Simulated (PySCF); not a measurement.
Gas-phase reaction: 3 GaH3.NH3 + C6H6 + 3 CH4 = 3 Ga(CH3)3.NH3

Energies from PySCF (xtb for GFN2), thermal terms from the rigid-rotor harmonic-oscillator model, ideal gas at 1 bar. † marks an energy on the PBE0/def2-TZVP geometry and frequencies; other levels use their own. MP2 freezes the core. 6-31G* has spherical d functions here. All species are closed-shell singlets. Ga: all electrons, no relativistic terms. Adducts (GaH3.NH3, Ga(CH3)3.NH3) have no counterpoise correction, and HF, PBE, BLYP, B3LYP and PBE0 lack dispersion. GaH3.NH3: computed as isolated molecules; such fragments, hydroxides, amides, oligomers or adducts are transient or little studied in the gas. MP2 isn't extrapolated to the basis-set limit; its ΔH°(298 K) is -219.7 kJ in def2-SVP and -312.4 kJ in def2-TZVPP. The harmonic model lacks anharmonicity and excited electronic states, which grow with temperature; levels with a mode under 35 cm⁻¹ are left out. Soft modes under 120 cm⁻¹ make the harmonic entropy rough for GaH3.NH3, Ga(CH3)3.NH3.

ΔH° and ΔS° at 298 K: GFN2-xTB 155 kJ, -366 J/K; HF/6-31G* -120 kJ, -416 J/K; M06-2X/def2-TZVP† -318 kJ, -405 J/K; MP2/def2-SVP† -220 kJ, -405 J/K; MP2/def2-TZVPP† -312 kJ, -405 J/K; PBE/def2-SVP -195 kJ, -404 J/K.

Question: With the heat capacities included, give log10 K (1 bar) at 500, 600, 1400, 1800, 2500 K from GFN2-xTB, HF/6-31G*, M06-2X/def2-TZVP†, MP2/def2-SVP†, MP2/def2-TZVPP†, PBE/def2-SVP.

Answer: 
| T (K) | GFN2-xTB | HF/6-31G* | M06-2X/def2-TZVP† | MP2/def2-SVP† | MP2/def2-TZVPP† | PBE/def2-SVP |
|---|---|---|---|---|---|---|
| 500 | -34.9 | -8.8 | 12.4 | 2.2 | 11.9 | -0.3 |
| 600 | -31.9 | -10.6 | 7.2 | -1.3 | 6.8 | -3.4 |
| 1400 | -22.4 | -14.9 | -6.8 | -10.5 | -7.0 | -11.3 |
| 1800 | -20.5 | -15.3 | -8.9 | -11.7 | -9.0 | -12.3 |
| 2500 | -18.4 | -15.5 | -10.7 | -12.7 | -10.8 | -13.1 |
